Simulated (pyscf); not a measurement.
Structures and frequencies: ωB97X-D3(BJ)/def2-SVP in PySCF. Correlated levels are frozen-core, on RHF or UHF. ΔMP2 is the change of the MP2 total energy from the triple- to the quadruple-zeta basis.

**Question.** For H₃C–GeH₂–OH → GeH₂ [singlet] + H₃C–OH, a 1,1-elimination (singlet surface; C–Ge, Ge–O broken, C–O formed), PBE/def2-TZVP gives ΔE‡ = 357.8 kJ/mol and ΔE = +263.8 kJ/mol (zero: the reactant's lowest minimum found). In which direction and how far do B3LYP-D3(BJ)/def2-TZVP, PBE0-D3(BJ)/def2-TZVP, CCSD(T)/def2-TZVPP + ΔMP2(QZVPP) move these?

**Answer.** B3LYP-D3(BJ): ΔE‡ = 384.7 kJ/mol, ΔE = +260.4 kJ/mol; PBE0-D3(BJ): ΔE‡ = 404.6 kJ/mol, ΔE = +280.6 kJ/mol; CCSD(T): ΔE‡ = 416.8 kJ/mol, ΔE = +286.2 kJ/mol. PBE's barrier lies under all of them, by 26.9 to 59.0 kJ/mol. Its reaction energy lies among theirs. Low barriers are usual for a GGA, whose delocalisation error favours stretched bonds. On the product side the descent ends in an adduct with a Ge–O contact, 82.2 kJ/mol under the separated species and 223.5 kJ/mol under the saddle at ωB97X-D3(BJ)/def2-TZVP. What is counted as broken (Ge–O) persists as a longer contact in the product adduct; parting that adduct is a step of its own. At ωB97X-D3(BJ) the barrier from the zero used here is 431.7 kJ/mol. The same reactants have a lower exit, to CH₃• + HO–GeH₂• (no saddle counted: cutting one bond costs +347.4 kJ/mol at ωB97M-D3(BJ), against +412.3 kJ/mol here). This is the saddle that the search found; another between the same sides may lie lower. One closed-shell reference is unstable to symmetry breaking; treat the single-reference values with care. The CCSD(T) − MP2 part came from the unnamed code, without density fitting, on the same reference. The frozen core leaves the outer d or s,p core shells of the metals and heavy elements correlated in the MP2 and CC values, and def2-TZVPP describes them poorly, which can shift differences by a few kcal/mol. Elements up to Kr have no core potential and no relativistic terms here.
